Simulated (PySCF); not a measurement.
Gas-phase reaction: Ga2F6 + 3 H2 ⇌ Ga2H6 + 6 F

Method: PySCF energies plus ideal-gas RRHO corrections (1 bar). † marks an energy on the PBE0/def2-TZVP geometry and frequencies; other levels use their own. 6-31G* has spherical d functions here. Open shells (unrestricted): F (multiplicity 2, electronic degeneracy 6); the rest are closed-shell singlets. Spin-orbit splitting is ignored; it lowers the true energy and changes the entropy of F. B3LYP is the form with VWN-RPA correlation. Ga: all electrons, no relativistic terms. Ga2F6, Ga2H6: computed as isolated molecules; such fragments, hydroxides, amides, oligomers or adducts are transient or little studied in the gas. The harmonic model lacks anharmonicity and excited electronic states, which grow with temperature; levels with a mode under 35 cm⁻¹ are left out. Soft modes under 120 cm⁻¹ make the harmonic entropy rough for Ga2F6.

```
level               ΔE electronic, kJ  ΔH°(298 K), kJ  ΔS°(298 K), J/K  ΔG°(1400 K), kJ
------------------  -----------------  --------------  ---------------  ---------------
B3LYP/6-31G*                     2592            2581              444             1969
HF/def2-TZVP†                    1840            1833              440             1228
PBE/def2-TZVP†                   2623            2616              440             2011
PBE0/def2-QZVP†                  2501            2494              440             1889
PBE0/def2-SVP†                   2508            2501              440             1896
ωB97X-V/def2-TZVP†               2564            2557              440             1953
```
ΔH° is lowest at HF/def2-TZVP† and highest at PBE/def2-TZVP†. No reference value is set beside these.
